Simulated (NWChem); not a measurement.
[CH3][Mg][S]C (C2H6MgS), optimised at PBE0/def2-SVP with NWChem:

```
Item                         Result
---------------------------  ------
highest occupied level (eV)   -6.24
orbital gap (eV)               5.48
dipole (D)                     1.70
```

All stand in one matching conformer (torsions within 35°), which need not be the lowest. For one or both, no frequency run checked for a minimum.

Q: One Mg atom is replaced by Zn, giving [CH3][Zn][S]C (C2H6SZn), optimised at the same level. How do these values move?

A: 
```
quantity                     new value  change
---------------------------  ---------  ------
highest occupied level (eV)      -6.26   -0.02
orbital gap (eV)                  6.25   +0.77
dipole (D)                        1.84   +0.14
```
